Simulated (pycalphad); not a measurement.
Source of the numbers: pycalphad with the COST 507 light-alloy database (1999); pressure 1 atm. No gas phase is included, though pure Zn would boil below 1450 K. The database dates from 1999; later assessments differ in places, in temperatures and in the compounds included.

# Zn-79.8Al-4.65Sn (at.%): equilibrium cooling sequence

```csv
T (K),phases above,phases below
860.1,liquid,fcc + liquid
550.3,fcc + liquid,fcc + hcp (Zn) + liquid
470.6,fcc + hcp (Zn) + liquid,bct (Sn) + fcc + hcp (Zn)
```

Changes were sought between steps of 40 K, so a narrower field can be missed.
